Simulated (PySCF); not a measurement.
Gas-phase reaction: 3 TeF₄ + 2 O₃ = 3 TeO₂ + 6 F₂

Energies from PySCF, thermal terms from the rigid-rotor harmonic-oscillator model, ideal gas at 1 bar. † marks an energy on the PBE0/def2-TZVP geometry and frequencies; other levels use their own. MP2 and CCSD(T) freeze the core. All species are closed-shell singlets. B3LYP is the form with VWN-RPA correlation. Te: scalar-relativistic def2 core potential, no spin-orbit coupling. MP2 isn't extrapolated to the basis-set limit. CCSD(T) isn't extrapolated to the basis-set limit. Strong static correlation: O₃. Warning, large T1 diagnostic: O₃, TeO₂ (CCSD(T)/def2-SVP†, CCSD(T)/def2-TZVPP†).

```csv
level,"ΔH°(298 K), kJ"
B3LYP/def2-TZVP†,?
BLYP/def2-TZVP†,2224
CCSD(T)/def2-SVP†,2186
CCSD(T)/def2-TZVPP†,2242
MP2/def2-SVP†,2307
MP2/def2-TZVPP†,?
PBE/def2-SVP,2286
PBE0/def2-QZVP†,?
r2SCAN/def2-TZVP†,?
LDA/def2-TZVP†,2559
ωB97X-V/def2-TZVP†,2433
```

Some entries are withheld; supply them.


- B3LYP/def2-TZVP†, ΔH°(298 K), kJ: 2329
- MP2/def2-TZVPP†, ΔH°(298 K), kJ: 2343
- PBE0/def2-QZVP†, ΔH°(298 K), kJ: 2454
- r2SCAN/def2-TZVP†, ΔH°(298 K), kJ: 2424
